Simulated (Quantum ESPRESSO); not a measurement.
```
CELL_PARAMETERS angstrom
      0.00000     6.04152     6.04152
      6.04152     0.00000     6.04152
      6.04152     6.04152     0.00000
ATOMIC_POSITIONS crystal
  K  0.50000 0.50000 0.50000
  Cs 0.75000 0.75000 0.75000
  Cs 0.25000 0.25000 0.25000
  Bi 0.00000 0.00000 0.00000
  Br 0.76252 0.23748 0.23748
  Br 0.23748 0.76252 0.76252
  Br 0.23748 0.76252 0.23748
  Br 0.76252 0.23748 0.76252
  Br 0.23748 0.23748 0.76252
  Br 0.76252 0.76252 0.23748
```
The cell comes from the Materials Project (a computed structure). It is Cs2KBiBr6 in Fm-3m; whether this form has been observed was not checked. Stability against distortions was not tested.

A lattice sum over point charges, one formal value an element (Cs +1, K +1, Bi +3, Br -1), with no Sternheimer factor, costs far less than a self-consistent run. Taken along the main axis of each site's self-consistent tensor, it gives:

```csv
site,"V along that axis, point charges (a.u.)"
"Br (atoms 5, 6, 7, 8, 9, 10)",0.033
```

### Question
How do the values of PBE PAW (JTH datasets; density from pw.x of a modified build of Quantum ESPRESSO, gradients reconstructed from it by a script) compare?

### Answer
```csv
site,"Vzz, PAW (a.u.)",PAW over point charges
Br,2.114,65
```
  Cores are frozen. Against all-electron runs on small test molecules, this scheme's |Vzz| missed by −5 % on Br.
